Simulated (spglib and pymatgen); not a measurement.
LaHg2: a form to analyse

A powder of LaHg$_{2}$ is trigonal.

Simulated powder pattern, Cu Kα, λ = 1.54184 Å (kinematic, ideal powder, no thermal factors, no anomalous dispersion; the 18 strongest lines at most, above 1 %, up to 2θ = 90°):

```tsv
2θ (°)	I/Imax (%)
19.88	5.7
25.37	18
32.44	95
34.79	100
43.55	27
48.31	31
52.11	10
56.32	2.1
60.90	32
62.38	19
64.20	33
68.46	7.3
73.45	12
78.64	1.7
79.14	5.0
82.60	14
85.54	16
85.86	6.7
```

Question: What lattice and cell parameters give these lines?

Answer: Centring P, a = b = 5.157 Å, c = 3.510 Å, α = β = 90.00°, γ = 120.00°. Lines: 19.88° (1 0 -1 0), 25.37° (0001), 32.44° (0 1 -1 1)+(1 0 -1 1), 34.79° (1 1 -2 0), 43.55° (1 1 -2 1), 48.31° (2 0 -2 1)+(0 2 -2 1), 52.11° (0002), 56.32° (0 1 -1 2)+(1 0 -1 2), 60.90° (1 2 -3 1)+(2 1 -3 1), 62.38° (3 0 -3 0), 64.20° (1 1 -2 2), 68.46° (3 0 -3 1)+(0 3 -3 1), 73.45° (2 2 -4 0), 78.64° (1 2 -3 2)+(2 1 -3 2), 79.14° (2 2 -4 1), 82.60° (3 1 -4 1)+(1 3 -4 1), 85.54° (3 0 -3 2)+(0 3 -3 2), 85.86° (0 1 -1 3)+(1 0 -1 3). The structure behind the pattern has space group P-3m1 (No. 164); the lines alone need not fix it.

Structure: Materials Project mp-1062935, relaxed with DFT. (spglib and pymatgen; tolerance 0.01 Å.)
